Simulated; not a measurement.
# Worked example: self-consistent single point of the (001) slab of La2O3 (cut from a parent of space group no. 164; 10 atoms in the cell) in the unnamed code

Computed with PBE, PAW files (plane waves; the unnamed code).

This input was run:

Input for the unnamed code:
```yaml
crystal:
  lattice:
    - [3.95970000, 0.00000000, 0.00000000]
    - [-1.97985000, 3.42920100, 0.00000000]
    - [0.00000000, 0.00000000, 24.51011400]
  atoms:
    - { symbol: La, position: [0.33333300, 0.66666700, 0.43640800] }
    - { symbol: La, position: [0.66666700, 0.33333300, 0.31223800] }
    - { symbol: O, position: [0.00000000, 0.00000000, 0.37432300] }
    - { symbol: O, position: [0.33333300, 0.66666700, 0.28559600] }
    - { symbol: O, position: [0.66666700, 0.33333300, 0.46305000] }
    - { symbol: La, position: [0.33333300, 0.66666700, 0.68775700] }
    - { symbol: La, position: [0.66666700, 0.33333300, 0.56359200] }
    - { symbol: O, position: [0.00000000, 0.00000000, 0.62567700] }
    - { symbol: O, position: [0.33333300, 0.66666700, 0.53694600] }
    - { symbol: O, position: [0.66666700, 0.33333300, 0.71440400] }
basis:
  ecutwfc: 420.0
kpoints:
  mp_grid:
    grid: [7, 7, 1]
hamiltonian:
  xc: pbe
  pseudopotentials:
    paw: { folder: ./paw }
    kind: paw
scf:
  occupations:
    method: fermi_dirac
    width: 0.05
output:
  forces: true
  eigenvalues: true
  stress: true
```

Log, with long lists cut:

```
WARN the atoms were moved onto the symmetric positions of the space group found under crystal.symmetry.tolerance 1.0e-5 (fractional …
WARN dft: RAYON_NUM_THREADS=1 ignored (pool sized by the plan → 1); use --threads N
Pseudopotentials: kind: paw
Pseudopotential: La, paw, valence charge 11
Pseudopotential: O, paw, valence charge 6
Crystal: 10 atoms, lattice volume = 332.813 Å³
Basis set: ecut = 420 eV, 6573 PW (Γ), exchange–correlation on 54×54×360 points (8 copies of the dense FFT grid, shifted against one another)
Bands: 50, of which v1, the nominal top of the filled ones, is band 40 counted from 1 (39 counted from 0)
Symmetry: 12 space group operations
Space group: P-3m1 (ITA 164), of the structure as read, at distance tolerance 6.9e-5 Å
k-points: 8 of 49
Initial density: superposition of atomic densities (neutral atoms: chi_scale 0, normalization atom)
Initial wavefunctions: pseudopotential atomic-orbital guess
Eigensolver: davidson
Functional: x = pbe(κ = 0.804, μ = 0.2195149727645171), c = pbe(β = 0.06672455060314922)
SCF iter   1: F=—  HF=-28437.689026 eV  |F-HF|=—  |Δ(HF+E_count)|=         —  Δρ=1.14e-1  dr2=5.37e1  ethr=3.10e-3  ⟨swp⟩=7.8  Hψ=1986  notcnv=0
all-band conjugate gradients solve this SCF's bands
preconditioner: auto → Resta (q_TF=auto, 2.151 Å⁻¹)
SCF iter   2: F=—  HF=-28426.607726 eV  |F-HF|=—  |Δ(HF+E_count)|=    1.11e1  Δρ=8.04e-2  dr2=1.40e1  ethr=3.10e-3  ⟨swp⟩=9.5  Hψ=1637  notcnv=0  defer=41
SCF iter   3: F=—  HF=-28424.173636 eV  |F-HF|=—  |Δ(HF+E_count)|=    2.43e0  Δρ=1.87e-2  dr2=1.70e0  ethr=3.10e-3  ⟨swp⟩=5.8  Hψ=1007  notcnv=0  defer=26
SCF iter   4: F=—  HF=-28424.120093 eV  |F-HF|=—  |Δ(HF+E_count)|=   5.35e-2  Δρ=2.00e-2  dr2=1.39e0  ethr=2.13e-3  ⟨swp⟩=6.6  Hψ=961  notcnv=0  defer=27
SCF iter   5: F=—  HF=-28423.895527 eV  |F-HF|=—  |Δ(HF+E_count)|=   2.25e-1  Δρ=6.12e-3  dr2=1.76e-1  ethr=1.74e-3  ⟨swp⟩=5.5  Hψ=774  notcnv=0  defer=27
SCF iter   6: F=—  HF=-28423.858684 eV  |F-HF|=—  |Δ(HF+E_count)|=   3.68e-2  Δρ=1.67e-3  dr2=1.04e-2  ethr=2.19e-4  ⟨swp⟩=6.4  Hψ=789  notcnv=0  defer=28
SCF iter   7: F=—  HF=-28423.860426 eV  |F-HF|=—  |Δ(HF+E_count)|=   1.74e-3  Δρ=6.81e-4  dr2=1.86e-3  ethr=1.29e-5  ⟨swp⟩=5.5  Hψ=974  notcnv=0  defer=26
SCF iter   8: F=—  HF=-28423.860477 eV  |F-HF|=—  |Δ(HF+E_count)|=   5.09e-5  Δρ=5.52e-4  dr2=1.08e-3  ethr=2.33e-6  ⟨swp⟩=2.6  Hψ=726  notcnv=0  defer=25
SCF iter   9: F=—  HF=-28423.860381 eV  |F-HF|=—  |Δ(HF+E_count)|=   9.63e-5  Δρ=1.92e-4  dr2=1.83e-4  ethr=1.35e-6  ⟨swp⟩=2.2  Hψ=512  notcnv=0  defer=25
SCF iter  10: F=—  HF=-28423.860345 eV  |F-HF|=—  |Δ(HF+E_count)|=   3.57e-5  Δρ=1.84e-5  dr2=1.42e-6  ethr=2.28e-7  ⟨swp⟩=2.4  Hψ=552  notcnv=0  defer=25
SCF iter  11: F=—  HF=-28423.860523 eV  |F-HF|=—  |Δ(HF+E_count)|=   1.78e-4  Δρ=7.77e-6  dr2=3.00e-7  ethr=1.78e-9  ⟨swp⟩=2.4  Hψ=733  notcnv=0  defer=25
SCF iter  12: F=-28423.860523 eV  HF=-28423.860523 eV  |F-HF|=1.33e-8  |Δ(HF+E_count)|=   4.88e-8  Δρ=2.15e-6  dr2=2.77e-8  ethr=1.25e-10  ⟨swp⟩=35.8  Hψ=3831  notcnv=0
SCF 1 converged in 12 iterations: F = -28423.860523 eV  dr2 = 2.77e-8
SCF converged after 12 iterations
Free energy (F): -28423.860523 eV
Harris-Foulkes:  -28423.860523 eV  (|F-HF|=1.33e-8)
Internal energy: -28423.860523 eV  (E = F + TS)
E sigma→0 (E₀):  -28423.860523 eV
Fermi energy:    3.795261 eV
--- Per-component energies (eV) ---
  E_band       = -637.895686
  E_kinetic    = 1750.772483
  E_local      = -47109.764152  (includes V_loc(G=0)·N_el)
  E_nonlocal   = 662.723401
  E_hartree    = 22870.647961
  E_xc         = -1004.565738
  E_vxc        = -1132.309911  (∫ρ·V_xc dr)
  E_paw        = -22641.482424  (= ΣΔE_a)
  E_vpaw       = -550.638483  (= ΣTr[D̂ρ^β])
  E_aug_tail   = 0.004510  (compensation charges beyond the density's cutoff)
  E_ewald      = 17047.803436
  E_smearing   = -0.000000  (= −TS)
  E_closure    = -0.000000  (closes the sum)
  Σ components = -28423.860523   (vs F -28423.860523, Δ=0.00e0)
--- Forces (eV/Å), atoms counted from 1 ---
  atom   1  La     0.00000000     0.00000000    -0.03359554
  atom   2  La    -0.00000000    -0.00000000    -0.31781369
  atom   3  O      0.00000000     0.00000000     0.08404555
  atom   4  O      0.00000000    -0.00000000     0.28265450
  atom   5  O      0.00000000     0.00000000     0.04897985
  atom   6  La     0.00000000     0.00000000     0.31781369
  atom   7  La     0.00000000    -0.00000000     0.03359554
  atom   8  O     -0.00000000    -0.00000000    -0.08404555
  atom   9  O      0.00000000    -0.00000000    -0.04897985
  atom  10  O      0.00000000     0.00000000    -0.28265450
  max |Σ_I F_I| component: 7.40e-17 eV/Å
--- Stress (GPa, compression-positive) ---
       -3.299860      -0.000000      -0.000000
       -0.000000      -3.299860       0.000000
       -0.000000       0.000000      -0.264608
  P = ⅓ Tr σ = -2.2881 GPa (-22.881 kbar)
  The stress holds the Pulay correction. Without it, at fixed plane waves, as pw.x and ABINIT print it: P = -2.4158 GPa
--- Band table (eV; the first three rows and the last of 8) ---
  k-point 0: bands = ["-28.1472", "-28.1369", "-28.0205", "-27.9071", "-14.9710", "-13.9542", "-13.8218", "-13.8152", "-13.3739", "-13.3010", "-11.5468", "-11.5468", "-11.5120", "-11.5120", "-11.4719", "-11.4719", "-11.3640", "-11.3640", "-11.2210", [...]
  k-point 1: bands = ["-28.1226", "-28.1146", "-27.9970", "-27.8916", "-15.0284", "-14.2555", "-13.8902", "-13.8620", "-13.6854", "-13.6589", "-11.6166", "-11.6123", "-11.5682", "-11.5314", "-11.5069", "-11.3959", "-11.3006", "-11.1918", "-11.0712", [...]
  k-point 2: bands = ["-28.0670", "-28.0636", "-27.9406", "-27.8591", "-15.2394", "-14.8663", "-14.3992", "-14.3736", "-13.7068", "-13.5245", "-11.7594", "-11.7546", "-11.6979", "-11.6863", "-11.5940", "-11.5435", "-11.4731", "-11.3502", "-10.6634", [...]
  k-point 7: bands = ["-28.0049", "-28.0048", "-27.8599", "-27.8366", "-15.4209", "-15.3386", "-14.7532", "-14.7527", "-13.8397", "-13.8004", "-12.0378", "-12.0110", "-11.9489", "-11.8858", "-11.6861", "-11.6847", "-11.2856", "-11.2035", "-10.0669", [...]
```

The run converged in 12 iterations.

The starting cell has typed, rounded lattice constants, without a prior relaxation at this level. The slab is cut from that crystal, and its faces are unrelaxed. Its lattice was rescaled by up to half a per cent. Spin polarisation is off, though cut faces can carry moments; a gap of a slab can lie between surface states.
